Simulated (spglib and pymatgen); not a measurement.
```cif
data_C4B12Ba20N4O36
_chemical_formula_sum 'Ba20 B12 C4 N4 O36'
_space_group_name_H-M_alt 'C2221'
_space_group_IT_number 20
_space_group_name_Hall 'C 2c 2'
_cell_length_a 10.58452
_cell_length_b 15.00516
_cell_length_c 8.09524
_cell_angle_alpha 90.000
_cell_angle_beta 90.000
_cell_angle_gamma 90.000
loop_
_atom_site_label
_atom_site_type_symbol
_atom_site_symmetry_multiplicity
_atom_site_Wyckoff_symbol
_atom_site_fract_x
_atom_site_fract_y
_atom_site_fract_z
_atom_site_occupancy
Ba1 Ba 4 a 0.25900 0.00000 0.00000 1
Ba2 Ba 4 b 0.00000 0.13840 0.25000 1
Ba3 Ba 8 c 0.13600 0.37070 0.06490 1
Ba4 Ba 4 b 0.00000 0.14510 0.75000 1
B1 B 8 c 0.19480 0.29020 0.46840 1
B2 B 4 a 0.87260 0.00000 0.00000 1
C1 C 4 b 0.00000 0.61580 0.25000 1
N1 N 4 b 0.00000 0.53690 0.25000 1
O1 O 8 c 0.18000 0.18790 0.01070 1
O2 O 8 c 0.35500 0.29290 0.00790 1
O3 O 8 c 0.12140 0.35150 0.38210 1
O4 O 4 a 0.00530 0.00000 0.00000 1
O5 O 8 c 0.19150 0.00080 0.34920 1
```

List the strongest reflections for Cu Kα1 radiation (λ = 1.54056 Å).

Simulated powder pattern, Cu Kα1, λ = 1.54056 Å (kinematic, ideal powder, no thermal factors, no anomalous dispersion; the 30 strongest lines at most, above 1 %, up to 2θ = 90°):

| 2θ (°) | d (Å) | I/Imax (%) | hkl |
|---|---|---|---|
| 16.09 | 5.503 | 19 | (021) |
| 20.03 | 4.430 | 24 | (201) |
| 20.52 | 4.325 | 19 | (220) |
| 22.50 | 3.948 | 69 | (131) |
| 23.70 | 3.751 | 33 | (040) |
| 24.26 | 3.666 | 62 | (112) |
| 25.92 | 3.435 | 47 | (310) |
| 27.72 | 3.215 | 100 | (202) |
| 28.20 | 3.162 | 48 | (311) |
| 29.16 | 3.060 | 53 | (240) |
| 29.59 | 3.016 | 86 | (132) |
| 30.22 | 2.955 | 18 | (222) |
| 30.99 | 2.883 | 51 | (330) |
| 31.22 | 2.863 | 52 | (241) |
| 32.91 | 2.719 | 36 | (151) |
| 34.80 | 2.576 | 18 | (113) |
| 35.32 | 2.539 | 21 | (023) |
| 35.88 | 2.501 | 22 | (060) |
| 38.30 | 2.348 | 18 | (332) |
| 38.83 | 2.317 | 20 | (133) |
| 40.70 | 2.215 | 21 | (402) |
| 42.57 | 2.122 | 19 | (313) |
| 44.62 | 2.029 | 21 | (511) |
| 45.94 | 1.974 | 25 | (262) |
| 47.64 | 1.907 | 61 | (442) |
| 48.49 | 1.876 | 16 | (080) |
| 48.80 | 1.865 | 27 | (172) |
| 49.29 | 1.847 | 18 | (134) |
| 49.73 | 1.832 | 33 | (370)+(423) |
| 54.30 | 1.688 | 17 | (244) |

Structure: Materials Project mp-560326, relaxed with DFT. Analysis: spglib and pymatgen, 0.01 Å.
